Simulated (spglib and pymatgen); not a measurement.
# LaGa$_{3}$Pt: a form to analyse

A powder of LaGa3Pt is tetragonal.

Simulated powder pattern, Cu Kα, λ = 1.54184 Å (kinematic, ideal powder, no thermal factors, no anomalous dispersion; the 18 strongest lines at most, above 1 %, up to 2θ = 90°):

| 2θ (°) | I/Imax (%) |
|---|---|
| 16.78 | 12 |
| 22.29 | 25 |
| 32.84 | 42 |
| 33.93 | 9.7 |
| 33.97 | 100 |
| 41.95 | 49 |
| 45.44 | 21 |
| 47.94 | 18 |
| 48.01 | 7.1 |
| 54.27 | 20 |
| 55.01 | 9.9 |
| 60.74 | 15 |
| 60.83 | 16 |
| 65.56 | 14 |
| 71.53 | 23 |
| 79.10 | 7.9 |
| 85.91 | 5.6 |
| 86.40 | 12 |

Index the lines and give the lattice centring and cell parameters.

Centring I, a = b = 4.3074 Å, c = 10.5692 Å, α = β = γ = 90.00°. Lines: 16.78° (002), 22.29° (101), 32.84° (103), 33.93° (004), 33.97° (112), 41.95° (200), 45.44° (114), 47.94° (105), 48.01° (211), 54.27° (213), 55.01° (204), 60.74° (116), 60.83° (220), 65.56° (215), 71.53° (312), 79.10° (314), 85.91° (323), 86.40° (208). The structure behind the pattern has space group I-4m2 (No. 119); the lines alone need not fix it.

Structure: Materials Project mp-1222794, relaxed with DFT. (spglib and pymatgen; tolerance 0.01 Å.)
